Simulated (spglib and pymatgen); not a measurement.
SmAl8SiAu4: tetragonal, a = 5.9975 Å, b = 5.9975 Å, c = 28.5752 Å, α = 90.00°, β = 90.00°, γ = 90.00°.

### Question
Give the spacings of the planes (112) and (111) and the angle between them.

### Answer
d(112) = 4.066 Å, d(111) = 4.195 Å, angle between normals 8.1°; both lie in the zone [-1 1 0].

### Question
Compute d for (-2 0 3) and (3 0 -1) and their interplanar angle.

### Answer
d(-2 0 3) = 2.860 Å, d(3 0 -1) = 1.994 Å, angle between normals 166.5°; both lie in the zone [010].

### Question
Compute d for (232) and (-1 3 0) and their interplanar angle.

### Answer
d(232) = 1.652 Å, d(-1 3 0) = 1.897 Å, angle between normals 52.4°; both lie in the zone [-6 -2 9].

Coordinates from mp-1208872 of the Materials Project (computed, not measured). (spglib and pymatgen; tolerance 0.01 Å.)
